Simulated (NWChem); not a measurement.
System: CH6FNOSi; SMILES CO[SiH](N)F

```xyz
11

Si     0.0347     0.4432    -0.3419
N      1.0779     1.6370     0.2805
F     -1.4671     0.4526     0.2680
O      0.6985    -1.0052     0.0706
C     -0.0048    -2.2405     0.0256
H     -0.1286     0.6614    -1.7963
H      1.0427     2.5933    -0.0462
H      1.4728     1.5599     1.2089
H      0.6374    -3.0088     0.4658
H     -0.2332    -2.5296    -1.0092
H     -0.9416    -2.1919     0.5934
```
Atoms are numbered in this order, from 1.

Program: NWChem. Pople sets run with spherical d functions. Structure relaxed at the B3LYP/6-31G* (spherical d) level. B3LYP is NWChem's, with the RPA form of VWN correlation. Level: B3LYP/6-31G* with SMD (1 M gas to 1 M solution), gas-phase geometry. Reactions with the solvent are ignored.

### Question
Predict the results for solvent toluene. Quantities: solvation free energy (kcal/mol); cavity-dispersion-structure term (kcal/mol); dipole in solution (D).

### Answer
solvation free energy (kcal/mol): -2.9
cavity-dispersion-structure term (kcal/mol): 0.6
dipole in solution (D): 0.71
